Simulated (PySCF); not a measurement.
Gas-phase reaction: Cl₂ + C₂H₂ (acetylene) + 2 CH₂Cl₂ → 2 CH₃CCl₃

Method: PySCF energies plus ideal-gas RRHO corrections (1 bar). † marks an energy on the PBE0/def2-TZVP geometry and frequencies. MP2 freezes the core. All species are closed-shell singlets. B3LYP is the form with VWN-RPA correlation. MP2 isn't extrapolated to the basis-set limit.

| level | ΔH°(298 K), kJ |
|---|---|
| B3LYP/def2-TZVP† | (withheld) |
| M06-2X/def2-TZVP† | (withheld) |
| MP2/def2-SVP† | -403 |
| PBE0/def2-SVP† | -401 |
| LDA/def2-TZVP† | -437 |

Task: What belongs in the gaps?

Result: 
- B3LYP/def2-TZVP†, ΔH°(298 K), kJ: -276
- M06-2X/def2-TZVP†, ΔH°(298 K), kJ: -328
